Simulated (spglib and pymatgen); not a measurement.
Simulated powder pattern, Cu Kα, λ = 1.54184 Å (kinematic, ideal powder, no thermal factors, no anomalous dispersion; the 14 strongest lines at most, above 1 %, up to 2θ = 90°):

```json
[
 {"2θ (°)": "12.66", "I/Imax (%)": "100"},
 {"2θ (°)": "13.52", "I/Imax (%)": "21"},
 {"2θ (°)": "14.97", "I/Imax (%)": "69"},
 {"2θ (°)": "29.89", "I/Imax (%)": "22"},
 {"2θ (°)": "31.24", "I/Imax (%)": "52"},
 {"2θ (°)": "31.89", "I/Imax (%)": "27"},
 {"2θ (°)": "33.15", "I/Imax (%)": "28"},
 {"2θ (°)": "33.22", "I/Imax (%)": "28"},
 {"2θ (°)": "34.34", "I/Imax (%)": "52"},
 {"2θ (°)": "39.23", "I/Imax (%)": "28"},
 {"2θ (°)": "40.01", "I/Imax (%)": "64"},
 {"2θ (°)": "41.09", "I/Imax (%)": "53"},
 {"2θ (°)": "51.49", "I/Imax (%)": "22"},
 {"2θ (°)": "52.04", "I/Imax (%)": "27"}
]
```

**Question.** To which candidate does the pattern belong?
(A) Ta2NiSe7, C2/m (No. 12), a = 14.6834 Å, b = 3.5150 Å, c = 18.6495 Å, α = γ = 90.00°, β = 107.78°
(B) Ta4Ni2N, Fd-3m, origin choice 1 (No. 227), a = b = c = 11.6174 Å, α = β = γ = 90.00°
(C) TaTlSe3, Pnma (No. 62), a = 9.8422 Å, b = 3.6507 Å, c = 15.3457 Å, α = β = γ = 90.00°
(D) Ta3SiNi2, Fd-3m, origin choice 1 (No. 227), a = b = c = 11.1897 Å, α = β = γ = 90.00°

**Answer.** A, Ta2NiSe7, C2/m (No. 12), a = 14.6834 Å, b = 3.5150 Å, c = 18.6495 Å, α = γ = 90.00°, β = 107.78°

Other candidates: Ta4Ni2N, DFT-relaxed, Materials Project mp-1192944; Ta3SiNi2, DFT-relaxed, Materials Project mp-505600; TaTlSe3, DFT-relaxed, Materials Project mp-12027.

Coordinates from mp-541183 of the Materials Project (computed, not measured). (spglib and pymatgen; tolerance 0.01 Å.)
